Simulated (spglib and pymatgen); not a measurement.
```yaml
crystal:
  lattice:
    - [-1.77430, 1.77430, 5.16761]
    - [1.77430, -1.77430, 5.16761]
    - [1.77430, 1.77430, -5.16761]
  atoms:
    - { symbol: Dy, position: [0.00000, 0.00000, 0.00000] }
    - { symbol: Ni, position: [0.75000, 0.25000, 0.50000] }
    - { symbol: Ni, position: [0.25000, 0.75000, 0.50000] }
    - { symbol: B, position: [0.35573, 0.35573, 0.00000] }
    - { symbol: B, position: [0.64427, 0.64427, 0.00000] }
    - { symbol: C, position: [0.50000, 0.50000, 0.00000] }
```

Q: Compute the reciprocal basis b1, b2, b3 (a_i·b_j = 2π δ_ij).

A: rows in 1/Å:
```
0.0000  1.7706  0.6079
1.7706  0.0000  0.6079
1.7706  1.7706  0.0000
```

Zone volume 3.812 Å⁻³.

Q: How many irreducible k-points remain of a Γ-centred 17×17×17 mesh, with time reversal?

A: 405 of 4913.

The structure is the DFT-relaxed one (GGA, GGA+U or r2SCAN) of Materials Project entry mp-6223. By spglib and pymatgen, symprec 0.01 Å.
